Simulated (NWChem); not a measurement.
Isomers of CH₆FNOSi, each optimised at B3LYP/6-31G* with NWChem, gas phase unless a solvent is named. Flexible species stand in one conformer each, which need not be the lowest. Pople sets run with spherical d functions.

A: N[SiH](OC)F
B: F[Si@H](O)CN
C: [Si@@H](NC)(O)F
D: C(F)[Si@@H](N)O

Question: Rank them by dipole (D), B3LYP/6-31G*, lowest first.

Answer: A (0.64), C (0.75), D (1.11), B (2.12)
